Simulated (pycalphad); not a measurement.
Source of the numbers: pycalphad with the COST 507 light-alloy database (1999); pressure 1 atm. The data set is of 1999 and partly superseded. Phase fractions are per mole of atoms. Diffusion is slow at the low end, where real alloys seldom reach equilibrium.

**Question.** Give the equilibrium state of Mg-0.1287Li-1.601Al (wt.%) at 400 K.

**Answer.** 
```
T = 400.00 K, P = 101325 Pa, N = 1 mol of atoms
G = -13695 J/mol, H = 2572 J/mol, S = 40.67 J/(mol K)  (SER reference)
chemical potentials (J/mol): Mg -13506, Li -40195, Al -18243
phase             fraction      x(Mg)      x(Li)      x(Al)
HCP_A3              0.9939     0.9871     0.0015     0.0114
ALLI                0.0061   0.000666     0.4924     0.5069
```

**Question.** Give the equilibrium state of Mg-0.1287Li-1.601Al (wt.%) at 375 K.

**Answer.** hcp, fraction 0.990, with 0.02 Li, 1.1 Al wt.%; ALLI, fraction 0.008, with 20.0 Li, 80.0 Al wt.%; ALMG_GAMMA, fraction 0.002, with no Li, 44.0 Al wt.%.

Database names, with the compositions (at.%) that they take in these runs: ALLI: Al 51 Li 49; ALMG_GAMMA: Mg 59 Al 41. HCP_A3 is hcp. An entry "none" or "no" means that the model of the phase leaves that element out.
